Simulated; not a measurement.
How far to go with the k-point mesh at a smearing width of 0.3 eV: Ta₂N (P3m1, 3 atoms in the cell)

```yaml
crystal:
  lattice:
    - [3.12220, 0.00000, 0.00000]
    - [-1.56110, 2.70390, 0.00000]
    - [0.00000, 0.00000, 4.88445]
  atoms:
    - { symbol: Ta, position: [0.66667, 0.33333, 0.75553] }
    - { symbol: Ta, position: [0.33333, 0.66667, 0.25471] }
    - { symbol: N, position: [0.00000, 0.00000, 0.00000] }
```

Level of theory: PBE (plane waves, PAW).

Base settings: basis.ecutwfc = 420 eV; kpoints.mp_grid.grid = 12 12 7; hamiltonian.xc = pbe; hamiltonian.pseudopotentials = {kind: paw} (the program's default PAW files); scf.occupations.method = fermi_dirac; scf.occupations.width = 0.1 eV.

In this ladder: scf.occupations.width = 0.3 eV.

Only quantities that move along the ladder and can be compared are tabulated.

The count of work is k-points × plane waves × bands × iterations; it is no time. 

The starting cell comes from a database of computed structures (which also holds hypothetical and non-ambient phases and stackings), without a prior relaxation at this level. Its lattice was rescaled by up to half a per cent. One atom was moved a little off its site on purpose. Spin polarisation is off; with an odd number of electrons in the cell that forces a metal, and a magnetic state may lie lower. The program's pressure includes its estimate of the finite-basis (Pulay) stress.

| kpoints.mp_grid.grid | free energy less the last step's (meV/atom) | pressure (GPa) | largest difference of a force vector from the last step's (eV/Å) | count of work / last |
|---|---|---|---|---|
| 4 4 3 | 33.16 | -0.67 | 0.387 | 0.0072 |
| 5 5 3 | 4.85 | -1.33 | 0.266 | 0.0096 |
| 6 6 4 | 0.31 | -1.39 | 0.073 | 0.019 |
| 8 8 4 | 0.23 | -1.40 | 0.050 | 0.028 |
| 9 9 5 | -0.08 | -1.42 | 0.015 | 0.040 |
| 11 11 6 | -0.02 | -1.42 | 0.006 | 0.067 |
| 13 13 8 | -0.02 | -1.42 | 0.000 | 0.12 |
| 16 16 9 | -0.01 | -1.42 | 0.000 | 0.19 |
| 19 19 11 | 0.00 | -1.41 | 0.000 | 0.31 |
| 24 24 13 | 0.00 | -1.41 | 0.000 | 0.57 |
| 29 29 16 | 0.00 | -1.41 | 0.000 | 1.0 |

Coarsest kpoints.mp_grid.grid that holds the free energy within 0.5 meV/atom of the last step, with all finer ones: 6 6 4, at 0.019 of the last step's count of work; the step before is off by 4.8 meV/atom.

Coarsest kpoints.mp_grid.grid that holds the forces within 0.02 eV/Å of the last step, with all finer ones: 9 9 5, at 0.040 of the last step's count of work; the step before is off by 0.050 eV/Å.

Coarsest kpoints.mp_grid.grid that holds the pressure within 0.2 GPa of the last step, with all finer ones: 5 5 3, at 0.0096 of the last step's count of work; the step before is off by 0.75 GPa.

Keys are those of the program.
